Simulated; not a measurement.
A self-consistent single point of InN (P6_3mc, 4 atoms in the cell) with the unnamed code.

Level of theory: revPBE-D3BJ, PAW files made with PBE (plane waves; the unnamed code).

```
CELL_PARAMETERS angstrom
      3.50872     0.00000     0.00000
     -1.75436     3.03864     0.00000
      0.00000     0.00000     5.66492
ATOMIC_POSITIONS crystal
  In 0.66667 0.33333 0.50048
  In 0.33333 0.66667 0.00048
  N  0.66667 0.33333 0.87952
  N  0.33333 0.66667 0.37952
```

Reference input (self-consistent single point, DFT, PBE, plane waves, PAW files): basis.ecutwfc = 420 eV; kpoints.mp_grid.grid = 7 7 4; hamiltonian.xc = pbe; hamiltonian.pseudopotentials = {kind: paw} (the program's default PAW files); scf.occupations.method = cold; scf.occupations.width = 0.2 eV. This run's input differs from it in these lines:

Input for the unnamed code:
```diff
@@ -15,3 +15,4 @@
 hamiltonian:
-  xc: pbe
+  xc: revpbe
+  dispersion: d3bj
   pseudopotentials: { paw: { folder: ./paw }, kind: paw }
```

Log, with long lists cut:

```
SCF iter   1: F=—  HF=-11980.541519 eV  |F-HF|=—  |Δ(HF+E_count)|=         —  Δρ=7.86e-2  dr2=4.90e0  ethr=3.10e-3  ⟨swp⟩=5.1  Hψ=2212  notcnv=0
all-band conjugate gradients solve this SCF's bands
preconditioner: auto → Resta (q_TF=auto, 2.503 Å⁻¹)
SCF iter   2: F=—  HF=-11979.485186 eV  |F-HF|=—  |Δ(HF+E_count)|=   9.53e-1  S|Δr|=   9.77e-2  Δρ=3.73e-2  dr2=1.10e0  ethr=3.10e-3  ⟨swp⟩=2.1  Hψ=961  notcnv=0
   [... lines left out ...]
SCF iter   6: F=—  HF=-11979.354360 eV  |F-HF|=—  |Δ(HF+E_count)|=   8.88e-5  S|Δr|=    0.00e0  Δρ=1.33e-4  dr2=1.00e-5  ethr=3.26e-7  ⟨swp⟩=2.0  Hψ=909  notcnv=0
SCF iter   7: F=—  HF=-11979.354420 eV  |F-HF|=—  |Δ(HF+E_count)|=   5.97e-5  S|Δr|=    0.00e0  Δρ=3.18e-5  dr2=7.21e-7  ethr=2.78e-8  ⟨swp⟩=2.0  Hψ=937  notcnv=0
SCF iter   8: F=-11979.354421 eV  HF=-11979.354421 eV  |F-HF|=4.16e-8  |Δ(HF+E_count)|=   9.15e-7  S|Δr|=    0.00e0  Δρ=7.36e-6  dr2=3.41e-8  ethr=2.78e-10  ⟨swp⟩=6.8  Hψ=2663  notcnv=0
SCF 1 converged in 8 iterations: F = -11979.354421 eV  dr2 = 3.41e-8
Stability not checked (fill_not_monotonic)
Free energy (F): -11979.354421 eV
Internal energy: -11979.360824 eV  (E = F + TS)
E sigma→0 (E₀):  -11979.356555 eV
Entropy (-TS):   0.006403 eV (1.601 meV/atom)
Fermi energy:    10.097497 eV
--- Forces (eV/Å), atoms counted from 1 ---
  atom   1  In    -0.00000000    -0.00000000     0.00341431
  atom   2  In     0.00000000     0.00000000     0.00341431
  atom   3  N     -0.00000000     0.00000000    -0.00342453
  atom   4  N      0.00000000    -0.00000000    -0.00342453
--- Stress (GPa, compression-positive) ---
        5.533909       0.000000       0.000000
        0.000000       5.533909       0.000000
        0.000000       0.000000       5.531615
  P = ⅓ Tr σ = 5.5331 GPa (55.331 kbar)
  The stress holds the Pulay correction. Without it, at fixed plane waves, as pw.x and ABINIT print it: P = 5.3699 GPa
```

The run converged in 8 iterations. Against the reference run the pressure goes from 8.77 to 5.53 GPa and the largest force moves little (0.000 to 0.003 eV/Å).

The starting cell comes from a database of computed structures (which also holds hypothetical and non-ambient phases and stackings), without a prior relaxation at this level. Its lattice was rescaled by a random factor within 2.5 % of one. With a pressure of about 6 GPa the cell is away from its equilibrium volume at this level. The unnamed code's pressure includes its estimate of the finite-basis (Pulay) stress. The run gives no clean gap (levels at the Fermi energy touch, overlap or are partly filled at this smearing), which alone does not show that the compound is a metal.
